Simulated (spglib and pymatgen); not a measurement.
Total pair distribution g(r) of the ideal crystal, all pairs weighted alike, broadened by a Gaussian of σ = 0.08 Å:

(r (Å), g(r)): (0.9, 0.00); (1.0, 0.01); (1.1, 0.24); (1.2, 2.10); (1.3, 3.98); (1.4, 1.60); (1.5, 0.14); (1.6, 0.00); (1.7, 0.00); (1.8, 0.00); (1.9, 0.00); (2.0, 0.01); (2.1, 0.24); (2.2, 1.11); (2.3, 1.08); (2.4, 0.26); (2.5, 0.44); (2.6, 1.05); (2.7, 1.35); (2.8, 1.71); (2.9, 0.94); (3.0, 0.72); (3.1, 1.05); (3.2, 1.28); (3.3, 1.78); (3.4, 1.77); (3.5, 1.23); (3.6, 0.86); (3.7, 0.67); (3.8, 0.77); (3.9, 0.67); (4.0, 0.59); (4.1, 0.56); (4.2, 0.79); (4.3, 1.50); (4.4, 2.00); (4.5, 1.61); (4.6, 0.74); (4.7, 0.46); (4.8, 0.59); (4.9, 0.66); (5.0, 0.56); (5.1, 0.75); (5.2, 1.35); (5.3, 1.52); (5.4, 1.26); (5.5, 0.84); (5.6, 0.81); (5.7, 0.90); (5.8, 0.90); (5.9, 0.96); (6.0, 0.88)

Problem. Which structure gives this pair distribution?
A) PbCO3, P2₁/c (No. 14), a = 5.2602 Å, b = 8.5654 Å, c = 6.2813 Å, α = γ = 90.00°, β = 90.08°
B) MnCO3, P-1 (No. 2), a = 3.8514 Å, b = 4.8673 Å, c = 6.2000 Å, α = 89.54°, β = 73.79°, γ = 89.89°
C) PbSO4, Pnma (No. 62), a = 12.8909 Å, b = 5.3415 Å, c = 5.5672 Å, α = β = γ = 90.00°

Solution. A, PbCO3, P2₁/c (No. 14), a = 5.2602 Å, b = 8.5654 Å, c = 6.2813 Å, α = γ = 90.00°, β = 90.08°

Other candidates: PbSO4, DFT-relaxed, Materials Project mp-623984; MnCO3, DFT-relaxed, Materials Project mp-1078473.

Coordinates from mp-1105697 of the Materials Project (computed, not measured). By spglib and pymatgen, symprec 0.01 Å.
